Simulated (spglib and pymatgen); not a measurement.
## Ba$_{3}$Fe$_{2}$TeO$_{9}$: one structure

```cif
data_Ba6Fe4O18Te2
_chemical_formula_sum 'Ba6 Fe4 Te2 O18'
_space_group_name_H-M_alt 'P63mc'
_space_group_IT_number 186
_space_group_name_Hall 'P 6c -2c'
_cell_length_a 5.86328
_cell_length_b 5.86328
_cell_length_c 14.46010
_cell_angle_alpha 90.000
_cell_angle_beta 90.000
_cell_angle_gamma 120.000
loop_
_atom_site_label
_atom_site_type_symbol
_atom_site_symmetry_multiplicity
_atom_site_Wyckoff_symbol
_atom_site_fract_x
_atom_site_fract_y
_atom_site_fract_z
_atom_site_occupancy
Ba1 Ba 2 b 0.33333 0.66667 0.08580 1
Ba2 Ba 2 b 0.33333 0.66667 0.40530 1
Ba3 Ba 2 a 0.00000 0.00000 0.25340 1
Fe1 Fe 2 a 0.00000 0.00000 0.49160 1
Fe2 Fe 2 b 0.66667 0.33333 0.35510 1
Te1 Te 2 b 0.66667 0.33333 0.15900 1
O1 O 6 c 0.51670 0.03340 0.24510 1
O2 O 6 c 0.34450 0.17225 0.08450 1
O3 O 6 c 0.33100 0.16550 0.42030 1
```

Task: With the formal charges Ba +2, Fe +3, Te +6, O -2, give the electrostatic site potentials and the Ewald energy per formula unit.

Result: Ewald energy -545.03 eV per Ba3Fe2TeO9 (-52588 kJ/mol). Potentials: Ba (2b at 0.333, 0.667, 0.086) -18.13 V, Ba (2b at 0.333, 0.667, 0.405) -19.76 V, Ba (2a) -18.39 V, Fe (2a) -37.14 V, Fe (2b) -34.77 V, Te (2b) -56.90 V, O (6c at 0.517, 0.033, 0.245) 24.85 V, O (6c at 0.345, 0.172, 0.085) 25.07 V, O (6c at 0.331, 0.165, 0.420) 20.14 V (zero of potential: the cell average). This is the point-charge term alone, without repulsion, polarisation or covalency.

The structure is the DFT-relaxed one (GGA, GGA+U or r2SCAN) of Materials Project entry mp-1228445. Worked out with spglib and pymatgen to 0.01 Å.
